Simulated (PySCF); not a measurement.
H4O4Zr, SMILES [OH][Zr]([OH])([OH])[OH], multiplicity 1.

Geometry optimised at r2SCAN-D4/def2-SVP. The spin state was assumed, not searched. The isomer is the one that the SMILES or the coordinates give; other isomers of the formula were not compared. The def2 effective core potentials stand for the cores of Zr; spin–orbit coupling is left out. One conformer was computed; it need not be the lowest.

Calculation: PySCF with PBE/def2-TZVP.

Symmetry labels are those of the subgroup D2 that the program uses (full group Td).

Problem. List the valence orbital energies around the gap with their symmetry. (The exact figures need the calculation; the answer reports its results.)

Solution. 
```csv
orbital,symmetry,energy (eV)
HOMO−7,A,-7.99
HOMO−6,A,-7.99
HOMO−5,B1,-7.33
HOMO−4,B2,-7.33
HOMO−3,B3,-7.33
HOMO−2,B1,-6.78
HOMO−1,B2,-6.78
HOMO,B3,-6.78
LUMO,A,-0.63
LUMO+1,A,0.01
LUMO+2,A,0.01
LUMO+3,B1,0.06
```
